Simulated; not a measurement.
# The Al2Te2 bilayer (AB) between two gates

How do the bands of the Al2Te2 bilayer (AB) follow a displacement field between two gates?

Method: plane-wave DFT, PBE-D3(BJ), built-in PAW.

### Step 1. Set-up

The cell holds 8 atoms: 4 Te and 4 Al. Cell: a = 4.087 Å, b = 4.087 Å, c = 56.394 Å, α = 90.0°, β = 90.0°, γ = 120.0°. Regions: layer 1: Al2Te2, 4 atoms (2 Te and 2 Al); layer 2: Al2Te2, 4 atoms (2 Te and 2 Al). Vacuum lies along c.

### Step 2. Relaxation

The starting cell is a guess, so the in-plane lattice and the atoms are relaxed first, with the slab cut off from its images along the normal.

File input.yaml:

```yaml
crystal:
  lattice:
    - [4.0872, 0.0, 0.0]
    - [-2.0436, 3.5396190303, 0.0]
    - [0.0, 0.0, 56.3936775832]
  atoms:
    - { symbol: Te, position: [0.3333333333, 0.6666666667, 0.387454781] }
    - { symbol: Al, position: [0.0, 0.0, 0.407641785] }
    - { symbol: Al, position: [0.0, 0.0, 0.450554397] }
    - { symbol: Te, position: [0.3333333333, 0.6666666667, 0.470741401] }
    - { symbol: Te, position: [0.6666666667, 0.3333333333, 0.529258599] }
    - { symbol: Al, position: [0.3333333333, 0.6666666667, 0.549445603] }
    - { symbol: Al, position: [0.3333333333, 0.6666666667, 0.592358215] }
    - { symbol: Te, position: [0.6666666667, 0.3333333333, 0.612545219] }
  periodic: [true, true, false]
kpoints:
  mp_grid: { grid: [12, 12, 1] }
hamiltonian:
  xc: pbe
  dispersion: d3bj
scf:
  occupations: { method: fermi_dirac, width: 0.05 }
  convergence: { dr2_threshold: 1.0e-09 }
relax:
  f_tol: 0.004
  max_steps: 90
  cell: {}
output:
  write_potential: true
  write_density: true
  volumetric_format: npy
```

Run with:

```sh
> dft run input.yaml --threads 4 --pin off --max-ram 6144MiB --backend cpu --events-out ev --progress --plain --runs-dir out
```

Numbers of over 12 decimals in the logs are rounded to 6 here.

The log of the run:

```text
Warning: relax.cell: scf.convergence.dr2_threshold = 1e-9 eV is looser than the 1.55338900199e-10 eV advised for a relaxation that steers and ends on the stress (1e-10 eV for each atom of the cell: 8, times the square of relax.cell.stress_2d_tol = 0.05 N/m over 22.7 Å (the atoms' height at the walk's start and 5 Å past either face), 2.203e-2 GPa, over a crystal's default 0.05). What an SCF threshold leaves in a stress goes as its square root, and in the free energy as the threshold itself, and one threshold admits the most on a small cell: [figures from the program's tests cut] Set scf.convergence.dr2_threshold to 1.55338900199e-10 eV or tighter. [rest of the remark cut]
Engine: dft, x86_64-unknown-linux-gnu
Pseudopotentials: kind: paw
Pseudopotential: Te, paw, valence charge 16, recommended cutoff 420 eV (normal), Te.paw
Pseudopotential: Al, paw, valence charge 3, recommended cutoff 420 eV (normal), Al.paw
Functional definition: PBE
  parameter kappa = 0.804
  parameter beta = 0.066725
  exchange = pbe_x(kappa = kappa, mu = beta*pi^2/3)
  correlation = pbe_c(beta = beta)
Crystal: 8 atoms, lattice volume = 815.855 Å³
Basis set: ecut = 420 eV, 15873 PW (Γ), exchange–correlation on 60×60×768 points (8 copies of the dense FFT grid, shifted against one another)
Bands: 46, of which v1, the nominal top of the filled ones, is band 38 counted from 1 (37 counted from 0)
Symmetry: 6 space group operations
Space group: P3m1 (ITA 156), of the structure as read, at distance tolerance 9.3e-5 Å
k-points: 19 of 144 (time reversal used)
Non-local potential: Te, projectors of the file, l = 0: 2, l = 1: 2, l = 2: 2, l = 3: 2
Non-local potential: Al, projectors of the file, l = 0: 2, l = 1: 2, l = 2: 1
PAW form: soft (Blöchl's): semilocal exchange-correlation on the pseudo side does not see the compensation charge
PAW one-centre angular grid: Te, 590 points (default); XC on 64 Gauss nodes
PAW one-centre angular grid: Al, 110 points (default); XC on 64 Gauss nodes
Initial density: superposition of atomic densities (neutral atoms: chi_scale 0, normalization atom), corrected by the library's trained network
Initial wavefunctions: pseudopotential atomic-orbital guess
Functional: x = pbe(κ = 0.804, μ = 0.219515), c = pbe(β = 0.066725)
SCF iter   1: F=—  HF=-30074.606370 eV  |F-HF|=—  |Δ(HF+E_count)|=         —  Δρ=9.55e-4  dr2=1.68e-2  ethr=1.77e-3  ⟨swp⟩=15.7  Hψ=5502  notcnv=0  defer=2
preconditioner: auto → Resta (q_TF=auto, 1.837 Å⁻¹)  ε∞=2.0  [insulator: Δε(μ)=0.878 eV  Ē_g=7.949 eV  σ=0.050 eV  W_gap=1.00  n_scr=86 (ndim 8)  ℏωp=7.8 eV  f_vac=0.700  D(μ)=0.00/eV (n_scr^D=0)  ε∞_Penn≈2.0  vacuum switching on, ρ_ref=4.6e-3 e/Å³]
SCF iter   2: F=—  HF=-30074.602602 eV  |F-HF|=—  |Δ(HF+E_count)|=   3.77e-3  Δρ=4.77e-4  dr2=3.51e-3  ethr=2.22e-5  ⟨swp⟩=3.4  Hψ=2178  notcnv=0  defer=28
SCF iter   3: F=—  HF=-30074.602989 eV  |F-HF|=—  |Δ(HF+E_count)|=   3.88e-4  Δρ=2.05e-4  dr2=1.57e-3  ethr=4.62e-6  ⟨swp⟩=4.0  Hψ=1896  notcnv=0  defer=30
SCF iter   4: F=—  HF=-30074.603303 eV  |F-HF|=—  |Δ(HF+E_count)|=   3.14e-4  Δρ=8.03e-5  dr2=3.65e-4  ethr=2.07e-6  ⟨swp⟩=2.5  Hψ=1089  notcnv=0  defer=28
SCF iter   5: F=—  HF=-30074.603316 eV  |F-HF|=—  |Δ(HF+E_count)|=   1.31e-5  Δρ=3.97e-5  dr2=3.29e-5  ethr=4.80e-7  ⟨swp⟩=3.0  Hψ=1275  notcnv=0  defer=30
SCF iter   6: F=—  HF=-30074.603404 eV  |F-HF|=—  |Δ(HF+E_count)|=   8.76e-5  Δρ=1.87e-5  dr2=7.79e-6  ethr=4.33e-8  ⟨swp⟩=3.5  Hψ=1708  notcnv=0  defer=30
SCF iter   7: F=—  HF=-30074.603406 eV  |F-HF|=—  |Δ(HF+E_count)|=   2.57e-6  Δρ=9.80e-6  dr2=8.42e-6  ethr=1.02e-8  ⟨swp⟩=2.8  Hψ=1323  notcnv=0  defer=30
SCF iter   8: F=—  HF=-30074.603404 eV  |F-HF|=—  |Δ(HF+E_count)|=   2.02e-6  Δρ=3.65e-6  dr2=1.30e-7  ethr=1.02e-8  ⟨swp⟩=2.5  Hψ=1111  notcnv=0  defer=30
SCF iter   9: F=—  HF=-30074.603492 eV  |F-HF|=—  |Δ(HF+E_count)|=   8.75e-5  Δρ=1.10e-6  dr2=2.46e-8  ethr=1.71e-10  ⟨swp⟩=3.1  Hψ=1960  notcnv=0  defer=32
SCF iter  10: F=—  HF=-30074.603492 eV  |F-HF|=—  |Δ(HF+E_count)|=   1.63e-8  Δρ=4.99e-7  dr2=6.64e-9  ethr=3.23e-11  ⟨swp⟩=4.1  Hψ=2108  notcnv=0  defer=32
SCF iter  11: F=—  HF=-30074.603492 eV  |F-HF|=—  |Δ(HF+E_count)|=   4.68e-9  Δρ=2.31e-7  dr2=1.12e-9  ethr=8.74e-12  ⟨swp⟩=3.1  Hψ=1403  notcnv=0  defer=32
SCF iter  12: F=-30074.603492 eV  HF=-30074.603492 eV  |F-HF|=9.60e-10  |Δ(HF+E_count)|=   2.30e-9  Δρ=7.87e-8  dr2=1.47e-10  ethr=1.32e-12  ⟨swp⟩=11.3  Hψ=5516  notcnv=0
SCF 1 converged in 12 iterations: F = -30074.603492 eV  dr2 = 1.47e-10
  greatest PAW one-centre occupation: 0.998 electrons in one spin orbital (limit 2), on the Te atom at site 4 (counted from 0), in its partial waves of l = 2
relax step   1: F+E_penalty+E_count = -30074.60349176 eV  Δ(F+E_penalty+E_count) = +0.000e0 eV  max|allowed force component| = 9.032e-1 eV/Å  Δτ_max = 0.0000 Å  P = +3.831 N/m  Ω = 815.855 Å³  fix = [c, alpha, beta]  reactions: c +0.000 N/m  (12 SCF iters, accepted)
Crystal: 8 atoms, lattice volume = 819.734 Å³
Basis set: ecut = 420 eV, 15897 PW (Γ), exchange–correlation on 60×60×768 points (8 copies of the dense FFT grid, shifted against one another)
Initial density: handed on by an earlier stage of this run
Initial wavefunctions: those handed on with the density
iter 1 solved again at ethr=2.54e-4 eV; its pass at ethr=3.10e-3 eV (dr2=1.93e-1 eV) is discarded
SCF iter   1: F=—  HF=-30074.922522 eV  |F-HF|=—  |Δ(HF+E_count)|=         —  Δρ=3.65e-3  dr2=1.91e-1  ethr=2.54e-4  ⟨swp⟩=2.6  Hψ=5822  notcnv=0
preconditioner: auto → Resta (q_TF=auto, 1.835 Å⁻¹)  ε∞=2.0  [insulator: Δε(μ)=1.088 eV  Ē_g=7.719 eV  σ=0.050 eV  W_gap=1.00  n_scr=86 (ndim 8)  ℏωp=7.8 eV  f_vac=0.693  D(μ)=0.00/eV (n_scr^D=0)  ε∞_Penn≈2.0  vacuum switching on, ρ_ref=4.3e-3 e/Å³]
SCF iter   2: F=—  HF=-30074.890799 eV  |F-HF|=—  |Δ(HF+E_count)|=   3.17e-2  Δρ=1.70e-3  dr2=4.35e-2  ethr=2.52e-4  ⟨swp⟩=4.7  Hψ=1588  notcnv=0  defer=2
SCF iter   3: F=—  HF=-30074.885562 eV  |F-HF|=—  |Δ(HF+E_count)|=   5.24e-3  Δρ=1.01e-3  dr2=1.27e-2  ethr=5.72e-5  ⟨swp⟩=3.9  Hψ=1864  notcnv=0  defer=21
SCF iter   4: F=—  HF=-30074.885338 eV  |F-HF|=—  |Δ(HF+E_count)|=   2.23e-4  Δρ=3.84e-4  dr2=6.23e-3  ethr=1.67e-5  ⟨swp⟩=3.3  Hψ=1329  notcnv=0  defer=23
SCF iter   5: F=—  HF=-30074.884789 eV  |F-HF|=—  |Δ(HF+E_count)|=   5.50e-4  Δρ=1.48e-4  dr2=3.40e-4  ethr=8.20e-6  ⟨swp⟩=2.7  Hψ=1289  notcnv=0  defer=23
SCF iter   6: F=—  HF=-30074.884828 eV  |F-HF|=—  |Δ(HF+E_count)|=   3.92e-5  Δρ=5.57e-5  dr2=2.65e-4  ethr=4.47e-7  ⟨swp⟩=3.0  Hψ=1375  notcnv=0  defer=23
[...]
SCF iter   9: F=—  HF=-30074.961771 eV  |F-HF|=—  |Δ(HF+E_count)|=   8.20e-5  Δρ=1.45e-6  dr2=4.19e-8  ethr=4.54e-10  ⟨swp⟩=3.3  Hψ=1780  notcnv=0  defer=31
SCF iter  10: F=—  HF=-30074.961771 eV  |F-HF|=—  |Δ(HF+E_count)|=   5.45e-8  Δρ=3.54e-7  dr2=1.83e-9  ethr=5.51e-11  ⟨swp⟩=2.9  Hψ=1515  notcnv=0  defer=31
SCF iter  11: F=-30074.961771 eV  HF=-30074.961771 eV  |F-HF|=6.91e-11  |Δ(HF+E_count)|=   3.38e-9  Δρ=1.21e-7  dr2=6.13e-10  ethr=1.32e-12  ⟨swp⟩=11.6  Hψ=5697  notcnv=0
SCF 3 converged in 11 iterations: F = -30074.961771 eV  dr2 = 6.13e-10
relax step   3: F+E_penalty+E_count = -30074.96177112 eV  Δ(F+E_penalty+E_count) = -7.683e-2 eV  max|allowed force component| = 3.515e-1 eV/Å  Δτ_max = 0.1947 Å  P = -1.229 N/m  Ω = 818.796 Å³  energy of the carried Pulay correction = -1.544e-4 eV  fix = [c, alpha, beta]  reactions: c -0.000 N/m  (11 SCF iters, accepted)
[...]
relax step   4: F+E_penalty+E_count = -30074.97505069 eV  Δ(F+E_penalty+E_count) = -1.328e-2 eV  max|allowed force component| = 1.598e-1 eV/Å  Δτ_max = 0.0873 Å  P = +0.882 N/m  Ω = 795.667 Å³  energy of the carried Pulay correction = +1.075e-3 eV  fix = [c, alpha, beta]  reactions: c +0.000 N/m  (11 SCF iters, accepted)
[...]
relax step   5: F+E_penalty+E_count = -30074.98291790 eV  Δ(F+E_penalty+E_count) = -7.867e-3 eV  max|allowed force component| = 3.783e-2 eV/Å  Δτ_max = 0.0194 Å  P = +0.171 N/m  Ω = 806.396 Å³  energy of the carried Pulay correction = +5.002e-4 eV  fix = [c, alpha, beta]  reactions: c +0.000 N/m  (10 SCF iters, accepted)
[...]
relax step   6: F+E_penalty+E_count = -30074.98369871 eV  Δ(F+E_penalty+E_count) = -7.808e-4 eV  max|allowed force component| = 2.635e-3 eV/Å  Δτ_max = 0.0225 Å  P = +0.007 N/m  Ω = 806.332 Å³  energy of the carried Pulay correction = +5.036e-4 eV  fix = [c, alpha, beta]  reactions: c +0.000 N/m  (9 SCF iters, accepted)
[...]
relax step   7: F+E_penalty+E_count = -30074.98379708 eV  Δ(F+E_penalty+E_count) = -9.836e-5 eV  max|allowed force component| = 3.593e-3 eV/Å  Δτ_max = 0.0106 Å  P = -0.005 N/m  Ω = 806.139 Å³  energy of the carried Pulay correction = +5.139e-4 eV  fix = [c, alpha, beta]  reactions: c -0.000 N/m  (9 SCF iters, accepted)
[...]
relax step   8: F+E_penalty+E_count = -30074.98380263 eV  Δ(F+E_penalty+E_count) = -5.556e-6 eV  max|allowed force component| = 7.421e-4 eV/Å  Δτ_max = 0.0025 Å  P = -0.002 N/m  Ω = 806.153 Å³  energy of the carried Pulay correction = +5.132e-4 eV  fix = [c, alpha, beta]  reactions: c -0.000 N/m  (8 SCF iters, accepted)
Initial wavefunctions: pseudopotential atomic-orbital guess (no wavefunctions were taken with the density)
iter 1 solved again at ethr=5.76e-7 eV; its pass at ethr=3.10e-3 eV (dr2=4.38e-4 eV) is discarded
SCF iter   1: F=—  HF=-30074.983139 eV  |F-HF|=—  |Δ(HF+E_count)|=         —  Δρ=5.30e-6  dr2=3.79e-8  ethr=5.76e-7  ⟨swp⟩=5.7  Hψ=8605  notcnv=0
eigensolver tolerance schedule: the retry pair's looser diagonalisation over-reported the residual by 11568.36 of it (diagonalisation noise at an unbounded share of the residual, at the tolerance the schedule requests for it); recorded, not acted on — ethr = c·dr2/N_el stays at c = 1.0e-1
SCF iter   2: F=—  HF=-30074.983317 eV  |F-HF|=—  |Δ(HF+E_count)|=   1.78e-4  Δρ=2.52e-6  dr2=1.42e-8  ethr=4.98e-11  ⟨swp⟩=6.3  Hψ=3278  notcnv=0
SCF iter   3: F=—  HF=-30074.983318 eV  |F-HF|=—  |Δ(HF+E_count)|=   5.63e-8  Δρ=9.18e-7  dr2=7.58e-9  ethr=1.87e-11  ⟨swp⟩=3.3  Hψ=1919  notcnv=0
SCF iter   4: F=-30074.983318 eV  HF=-30074.983318 eV  |F-HF|=3.06e-10  |Δ(HF+E_count)|=   6.22e-9  Δρ=2.81e-7  dr2=7.28e-10  ethr=1.32e-12  ⟨swp⟩=16.5  Hψ=7494  notcnv=0
SCF 9 converged in 4 iterations: F = -30074.983318 eV  dr2 = 7.28e-10
relax step   9: F+E_penalty+E_count = -30074.98331754 eV  Δ(F+E_penalty+E_count) = +4.851e-4 eV  max|allowed force component| = 7.533e-4 eV/Å  Δτ_max = 0.0000 Å  P = -0.006 N/m  Ω = 806.153 Å³  fix = [c, alpha, beta]  reactions: c -0.000 N/m  stress off target by 6.10e-3 N/m on what of the cell is left free  SCF on the basis re-selected at this cell (its energy is not comparable with the rows above)  (4 SCF iters)
basis re-selected at this cell: Δ(F+E_penalty+E_count) = +4.851e-4 eV, ΔP = -0.004 N/m vs the last step (what re-selecting the basis moved, of the pressure what is left beyond the Pulay correction that the steps carried, after the strain that the cell walked since its last selection, with what the two solves' SCF thresholds leave and, on support functions, any second-order correction that the steps lacked; it is no m [...]
SCF converged after 4 iterations
Free energy (F): -30074.983318 eV
Harris-Foulkes:  -30074.983318 eV  (|F-HF|=3.06e-10)
Internal energy: -30074.983317 eV  (E = F + TS)
E sigma→0 (E₀):  -30074.983317 eV
Entropy (-TS):   -0.000000 eV (-0.000 meV/atom)
Fermi energy:    -4.278986 eV
--- Per-component energies (eV) ---
  E_band       = -2000.104734
  E_kinetic    = 809.135320
  E_local      = -314628.411183  (includes V_loc(G=0)·N_el)
  E_nonlocal   = -1197.054160
  E_hartree    = 157540.858635
  E_xc         = -652.905569
  E_vxc        = -528.029428  (∫ρ·V_xc dr)
  E_paw        = -20520.552027  (= ΣΔE_a)
  E_vpaw       = -1537.458995  (= ΣTr[D̂ρ^β])
  E_aug_tail   = -0.000733  (compensation charges beyond the density's cutoff)
  E_ewald      = 148576.121726
  E_disp       = -2.175326  (pairwise vdW)
  E_smearing   = -0.000000  (= −TS)
  E_closure    = 0.000000  (closes the sum)
  Σ components = -30074.983318   (vs F -30074.983318, Δ=0.00e0)
--- Forces (eV/Å), atoms counted from 1 ---
  atom   1  Te     0.00000000     0.00000000     0.00031849
  atom   2  Al     0.00000000    -0.00000000    -0.00056542
  atom   3  Al     0.00000000    -0.00000000     0.00075342
  atom   4  Te     0.00000000     0.00000000    -0.00062147
  atom   5  Te     0.00000000     0.00000000     0.00052094
  atom   6  Al     0.00000000    -0.00000000    -0.00066282
  atom   7  Al     0.00000000    -0.00000000     0.00057067
  atom   8  Te    -0.00000000    -0.00000000    -0.00031266
  max |Σ_I F_I| component: 1.15e-6 eV/Å
--- 2D stress c σ (N/m, compression-positive) ---
       -0.006097       0.000000      -0.000000
        0.000000      -0.006097      -0.000000
       -0.000000      -0.000000      -0.000000
  P = ½ c Tr σ = -0.0061 N/m
--- Band table (eV; the first three rows and the last of 19) ---
  k-point 0: bands = [... 34 lower, -5.6961, -5.6413, -5.6413, -4.9967, -2.7635, -2.4692, -2.4394, -2.3711, ... 4 higher]
  k-point 1: bands = [... 34 lower, -5.8063, -5.7427, -5.6035, -4.9728, -2.3218, -2.1901, -2.1139, -2.0755, ... 4 higher]
  k-point 2: bands = [... 34 lower, -6.0739, -5.9948, -5.5650, -5.0672, -2.5875, -2.5159, -2.0112, -1.9333, ... 4 higher]
  k-point 18: bands = [... 34 lower, -6.7965, -6.6945, -6.5829, -6.4387, -3.5296, -3.4420, -2.1559, -2.1480, ... 4 higher]
  the weakly bound empty levels are not read free of the cell's end (no_gap_told)
--- Relaxed structure (8 steps of the walk, 8 accepted, 1 SCFs on fresh bases) ---
  F+E_penalty+E_count = -30074.98331754 eV   max|allowed force component| = 7.533e-4 eV/Å   (the final SCF, on the basis selected at the relaxed cell)
  cell:  # Å, volume = 806.1530 Å³
    - [4.062826, 0, 0]
    - [-2.031413, 3.518511, 0]
    - [0, 0, 56.3936775832]
  atoms:
    - { symbol: Te, position: [0.333333, 0.666667, 0.378979] }
    - { symbol: Al, position: [-2.876177669157101e-17, -2.3129646347434483e-17, 0.401842] }
    - { symbol: Al, position: [-2.4733154789243547e-17, -2.3129646347434483e-17, 0.447033] }
    - { symbol: Te, position: [0.333333, 0.666667, 0.469863] }
    - { symbol: Te, position: [0.666667, 0.333333, 0.530119] }
    - { symbol: Al, position: [0.333333, 0.666667, 0.552975] }
    - { symbol: Al, position: [0.333333, 0.666667, 0.598162] }
    - { symbol: Te, position: [0.666667, 0.333333, 0.621027] }
```

It took 2.1 min on 4 threads of Intel Xeon Platinum 8375C at 2.90GHz (Ice Lake), shared host; peak memory 1.6 GiB.

Step by step:

```csv
step,energy less that of the first step (eV),largest force component (eV/Å),volume (Å³)
1,0.0000,0.9032,815.85
2,-0.2815,0.6220,819.73
3,-0.3583,0.3515,818.80
4,-0.3716,0.1598,795.67
5,-0.3794,0.0378,806.40
6,-0.3802,0.0026,806.33
7,-0.3803,0.0036,806.14
8,-0.3803,0.0007,806.15
9*,-0.3798,0.0008,806.15
```

Relaxation steps marked * repeat the geometry before them on a plane-wave basis chosen anew for their cell, so energy and pressure can jump there.

Forces are held to the 6 operations that the run works with; a distortion that breaks them can't arise in this run.

```csv
cell as run,before,after,change
a (Å),4.087,4.063,-0.6 %
b (Å),4.087,4.063,-0.6 %
```

The atoms that moved most (Å, along periodic axes as changes of fractional coordinates times the final cell, across vacuum about the mean position):

| atom | dx | dy | dz | length |
| --- | --- | --- | --- | --- |
| Te8 | 0.000 | 0.000 | 0.478 | 0.478 |
| Te1 | 0.000 | 0.000 | -0.478 | 0.478 |
| Al7 | 0.000 | 0.000 | 0.327 | 0.327 |
| Al2 | 0.000 | 0.000 | -0.327 | 0.327 |
| Al6 | 0.000 | 0.000 | 0.199 | 0.199 |
| Al3 | 0.000 | 0.000 | -0.199 | 0.199 |
| Te4 | 0.000 | 0.000 | -0.050 | 0.050 |
| Te5 | 0.000 | 0.000 | 0.049 | 0.049 |

The lattice constant a goes from 4.087 to 4.063 Å.

(Part 1 of 3 ends here.)

[Logs are printed without paths, hosts, clocks, repeated set-up lines and the standing remarks that a program may print on its own settings, such as how far it seeks lower states.]

[Hosts, paths, dates, database ids (printed as entryN), source tags and the programs' standing remarks are cut or masked in the printed files.]

[Maps of the electrostatic potential energy from the program leave out the sawtooth potential of an applied field or a dipole correction, so their vacuum need not be flat; planar profiles and work functions include it.]
